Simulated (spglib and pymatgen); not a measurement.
Space group Pnma (No. 62); a = 5.7088 Å, b = 7.3609 Å, c = 5.1361 Å, α = β = γ = 90.00°

| atom | site | symmetry | x | y | z |
|---|---|---|---|---|---|
| Tm | 4c | .m. | 0.0894 | 0.2500 | 0.9751 |
| Co | 4b | -1 | 0.0000 | 0.0000 | 0.5000 |
| O | 4c | .m. | 0.4642 | 0.2500 | 0.1157 |
| O | 8d | 1 | 0.1796 | 0.5558 | 0.1954 |

Problem. Expand the sites to the full conventional cell.

Solution. 20 atoms, in fractional coordinates:

| atom | x | y | z |
|---|---|---|---|
| Tm | 0.0894 | 0.2500 | 0.9751 |
| Tm | 0.4106 | 0.7500 | 0.4751 |
| Tm | 0.5894 | 0.2500 | 0.5249 |
| Tm | 0.9106 | 0.7500 | 0.0249 |
| Co | 0.0000 | 0.0000 | 0.5000 |
| Co | 0.0000 | 0.5000 | 0.5000 |
| Co | 0.5000 | 0.0000 | 0.0000 |
| Co | 0.5000 | 0.5000 | 0.0000 |
| O | 0.0358 | 0.7500 | 0.6157 |
| O | 0.4642 | 0.2500 | 0.1157 |
| O | 0.5358 | 0.7500 | 0.8843 |
| O | 0.9642 | 0.2500 | 0.3843 |
| O | 0.1796 | 0.5558 | 0.1954 |
| O | 0.1796 | 0.9442 | 0.1954 |
| O | 0.3204 | 0.0558 | 0.6954 |
| O | 0.3204 | 0.4442 | 0.6954 |
| O | 0.6796 | 0.5558 | 0.3046 |
| O | 0.6796 | 0.9442 | 0.3046 |
| O | 0.8204 | 0.0558 | 0.8046 |
| O | 0.8204 | 0.4442 | 0.8046 |

The structure is the DFT-relaxed one (GGA, GGA+U or r2SCAN) of Materials Project entry mp-561954. By spglib and pymatgen, symprec 0.01 Å.
